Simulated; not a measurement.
GeHF2Br, SMILES [F][GeH]([F])[Br].

The structure is a stationary point at B3LYP-D3(BJ)/def2-SVP. The structure was generated by enumeration, and PubChem lists no compound with its InChIKey, so it may never have been made.

Two levels are set side by side: PBE/def2-SVPD and CAM-B3LYP/def2-SVPD. Energy differences of separate SCF runs at the same geometry; the states with an electron removed or added have multiplicity 2 and 2. Differences are taken from unrounded values.

```tsv
quantity	CAM-B3LYP
vertical ionisation energy (eV)	11.93
vertical singlet–triplet gap (eV)	6.06
```

Problem. What does PBE give, and how far is it from CAM-B3LYP? (Estimate from the structure and the level; the computed values follow.)

Solution. 
| quantity | PBE | PBE minus CAM-B3LYP |
|---|---|---|
| vertical ionisation energy (eV) | 11.59 | -0.35 |
| vertical singlet–triplet gap (eV) | 5.73 | -0.33 |
